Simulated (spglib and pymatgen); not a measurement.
BaSeO₄: one structure

Space group Pnma (No. 62); a = 9.0997 Å, b = 5.6923 Å, c = 7.4029 Å, α = β = γ = 90.00°

| atom | site | symmetry | x | y | z |
|---|---|---|---|---|---|
| Ba | 4c | .m. | 0.1823 | 0.2500 | 0.1577 |
| Se | 4c | .m. | 0.0639 | 0.2500 | 0.6856 |
| O | 8d | 1 | 0.0812 | 0.0149 | 0.8166 |
| O | 4c | .m. | 0.1002 | 0.7500 | 0.4070 |
| O | 4c | .m. | 0.1996 | 0.2500 | 0.5376 |

Which reflections appear in the electron diffraction pattern down [111]?

one of each Friedel pair, out to 0.70 1/Å (kinematic intensities, thin crystal, no double diffraction; above 0.5 % of the strongest):

```tsv
hkl	g (1/Å)	d (Å)	I (%)
0 1 -1	0.222	4.512	6.3
2 -1 -1	0.312	3.204	100
1 1 -2	0.340	2.937	84
2 0 -2	0.348	2.871	7.6
1 -2 1	0.392	2.550	9.0
2 -2 0	0.414	2.413	21
0 2 -2	0.443	2.256	4.5
3 -1 -2	0.461	2.169	42
3 -2 -1	0.500	1.998	7.3
3 0 -3	0.522	1.914	71
1 2 -3	0.547	1.826	9.0
2 -3 1	0.587	1.704	28
1 -3 2	0.602	1.660	38
3 1 -4	0.657	1.522	2.2
2 2 -4	0.681	1.469	2.3
4 0 -4	0.697	1.436	1.9
```

Coordinates from mp-12010 of the Materials Project (computed, not measured). By spglib and pymatgen, symprec 0.01 Å.
